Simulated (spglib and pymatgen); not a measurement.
Space group P2₁/m (No. 11); a = 5.341 Å, b = 5.880 Å, c = 7.085 Å, α = γ = 90.00°, β = 102.34°

```tsv
atom	site	symmetry	x	y	z
Cs	2e	m	0.4586	0.2500	0.7602
S	2e	m	0.0184	0.2500	0.2558
O	2e	m	0.7403	0.2500	0.2037
O	2e	m	0.1365	0.2500	0.0864
O	4f	1	0.1147	0.0415	0.3673
```

Compute the powder pattern for Cu Kα1 radiation (λ = 1.54056 Å).

Simulated powder pattern, Cu Kα1, λ = 1.54056 Å (kinematic, ideal powder, no thermal factors, no anomalous dispersion; the 30 strongest lines at most, above 1 %, up to 2θ = 90°):

```json
[
 {"2θ (°)": "16.98", "I/Imax (%)": "11", "hkl": "(100)"},
 {"2θ (°)": "19.79", "I/Imax (%)": "21", "hkl": "(011)"},
 {"2θ (°)": "22.77", "I/Imax (%)": "6.6", "hkl": "(110)"},
 {"2θ (°)": "24.31", "I/Imax (%)": "100", "hkl": "(-1 1 1)"},
 {"2θ (°)": "25.72", "I/Imax (%)": "48", "hkl": "(002)"},
 {"2θ (°)": "27.70", "I/Imax (%)": "6.1", "hkl": "(-1 0 2)"},
 {"2θ (°)": "27.96", "I/Imax (%)": "77", "hkl": "(111)"},
 {"2θ (°)": "30.38", "I/Imax (%)": "29", "hkl": "(020)"},
 {"2θ (°)": "33.98", "I/Imax (%)": "11", "hkl": "(102)"},
 {"2θ (°)": "34.01", "I/Imax (%)": "8.2", "hkl": "(-2 0 1)"},
 {"2θ (°)": "34.35", "I/Imax (%)": "13", "hkl": "(200)"},
 {"2θ (°)": "35.00", "I/Imax (%)": "15", "hkl": "(120)"},
 {"2θ (°)": "37.38", "I/Imax (%)": "12", "hkl": "(-2 1 1)"},
 {"2θ (°)": "38.49", "I/Imax (%)": "11", "hkl": "(-2 0 2)"},
 {"2θ (°)": "39.14", "I/Imax (%)": "6.4", "hkl": "(-1 0 3)"},
 {"2θ (°)": "39.39", "I/Imax (%)": "6.0", "hkl": "(201)"},
 {"2θ (°)": "40.21", "I/Imax (%)": "26", "hkl": "(022)"},
 {"2θ (°)": "41.55", "I/Imax (%)": "7.0", "hkl": "(-2 1 2)"},
 {"2θ (°)": "41.57", "I/Imax (%)": "12", "hkl": "(-1 2 2)"},
 {"2θ (°)": "42.03", "I/Imax (%)": "9.4", "hkl": "(013)"},
 {"2θ (°)": "42.16", "I/Imax (%)": "19", "hkl": "(-1 1 3)"},
 {"2θ (°)": "42.40", "I/Imax (%)": "7.0", "hkl": "(211)"},
 {"2θ (°)": "46.50", "I/Imax (%)": "9.3", "hkl": "(220)"},
 {"2θ (°)": "48.93", "I/Imax (%)": "9.2", "hkl": "(113)"},
 {"2θ (°)": "50.44", "I/Imax (%)": "8.5", "hkl": "(-1 3 1)"},
 {"2θ (°)": "52.50", "I/Imax (%)": "12", "hkl": "(131)"},
 {"2θ (°)": "55.01", "I/Imax (%)": "6.2", "hkl": "(310)"},
 {"2θ (°)": "57.78", "I/Imax (%)": "9.9", "hkl": "(222)"},
 {"2θ (°)": "62.18", "I/Imax (%)": "5.5", "hkl": "(-1 3 3)"},
 {"2θ (°)": "62.20", "I/Imax (%)": "8.0", "hkl": "(024)"}
]
```

The structure is the DFT-relaxed one (GGA, GGA+U or r2SCAN) of Materials Project entry mp-1103912. Worked out with spglib and pymatgen to 0.01 Å.
